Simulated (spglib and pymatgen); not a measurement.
## NiAsPd in P-62m

Space group P-62m (No. 189); a = b = 6.1846 Å, c = 3.7462 Å, α = β = 90.00°, γ = 120.00°

| atom | site | symmetry | x | y | z |
|---|---|---|---|---|---|
| Ni | 3f | m2m | 0.2493 | 0.2493 | 0.0000 |
| As | 2c | -6.. | 0.3333 | 0.6667 | 0.0000 |
| As | 1b | -62m | 0.0000 | 0.0000 | 0.5000 |
| Pd | 3g | m2m | 0.5895 | 0.5895 | 0.5000 |

All As atoms are moved by 0.15 Å along [001], the rest is kept.

Which space group has the crystal after this change?

Trigonal, point group 3m (order 6, from 12), Pearson symbol hP9. Geometry alone; nothing is said of energy. Sites in one of the equivalent settings:

Space group P31m (No. 157); a = b = 6.1846 Å, c = 3.7462 Å, α = β = 90.00°, γ = 120.00°

```
atom  site  symmetry       x       y       z
----  ----  --------  ------  ------  ------
Ni      3c       ..m  0.2493  0.2493  0.0000
As      2b       3..  0.3333  0.6667  0.0400
As      1a       3.m  0.0000  0.0000  0.5400
Pd      3c       ..m  0.5895  0.5895  0.5000
```

Structure: Materials Project mp-1079440, relaxed with DFT. By spglib and pymatgen, symprec 0.01 Å.
